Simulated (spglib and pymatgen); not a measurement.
Space group Ibam (No. 72); a = 7.4022 Å, b = 9.3835 Å, c = 4.9393 Å, α = β = γ = 90.00°

| atom | site | symmetry | x | y | z |
|---|---|---|---|---|---|
| Tm | 8j | ..m | 0.3452 | 0.1447 | 0.0000 |
| Fe | 4a | 222 | 0.0000 | 0.0000 | 0.2500 |
| C | 8j | ..m | 0.1658 | 0.0779 | 0.5000 |
| C | 8j | ..m | 0.1607 | 0.3701 | 0.0000 |

Q: List the spots of the zero-order Laue zone for the beam along [101].

A: one of each Friedel pair, out to 0.76 1/Å (kinematic intensities, thin crystal, no double diffraction; above 0.5 % of the strongest):

```
hkl      g (1/Å)  d (Å)  I (%)
-------  -------  -----  -----
020        0.213  4.692    6.1
1 2 -1     0.324  3.091     35
1 -2 -1    0.324  3.091     35
040        0.426  2.346    100
2 0 -2     0.487  2.054     69
1 4 -1     0.491  2.037     29
1 -4 -1    0.491  2.037     29
2 2 -2     0.531  1.882    4.5
2 -2 -2    0.531  1.882    4.5
060        0.639  1.564     39
2 4 -2     0.647  1.545    2.0
2 -4 -2    0.647  1.545    2.0
1 6 -1     0.684  1.462     13
1 -6 -1    0.684  1.462     13
3 2 -3     0.761  1.315    1.7
3 -2 -3    0.761  1.315    1.7
```

Structure: Materials Project mp-7085, relaxed with DFT. By spglib and pymatgen, symprec 0.01 Å.
